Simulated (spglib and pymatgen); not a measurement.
Simulated powder pattern, Cu Kα1, λ = 1.54056 Å (kinematic, ideal powder, no thermal factors, no anomalous dispersion; the 14 strongest lines at most, above 1 %, up to 2θ = 90°):

```csv
2θ (°),I/Imax (%)
16.65,15
23.63,17
37.79,77
41.55,68
44.20,100
48.36,35
50.73,25
54.51,12
57.41,21
65.62,6.4
70.80,6.8
73.32,22
75.81,39
77.67,11
```

**Question.** To which candidate does the pattern belong?
A) ErAl3Ni2, P6/mmm (No. 191), a = b = 8.9120 Å, c = 4.0310 Å, α = β = 90.00°, γ = 120.00°
B) Tm3Ni13B2, P6/mmm (No. 191), a = b = 4.9202 Å, c = 10.9328 Å, α = β = 90.00°, γ = 120.00°
C) Er2(Ni7B2)3, Fm-3m (No. 225), a = b = c = 10.6384 Å, α = β = γ = 90.00°
D) ErNiO3, P2₁/c (No. 14), a = 5.1814 Å, b = 5.5590 Å, c = 9.0516 Å, α = γ = 90.00°, β = 124.87°

**Answer.** C, Er2(Ni7B2)3, Fm-3m (No. 225), a = b = c = 10.6384 Å, α = β = γ = 90.00°

Other candidates: Tm3Ni13B2, DFT-relaxed, Materials Project mp-1188278; ErAl3Ni2, DFT-relaxed, Materials Project mp-13490; ErNiO3, DFT-relaxed, Materials Project mp-1189736.

Coordinates from mp-1193830 of the Materials Project (computed, not measured). Worked out with spglib and pymatgen to 0.01 Å.
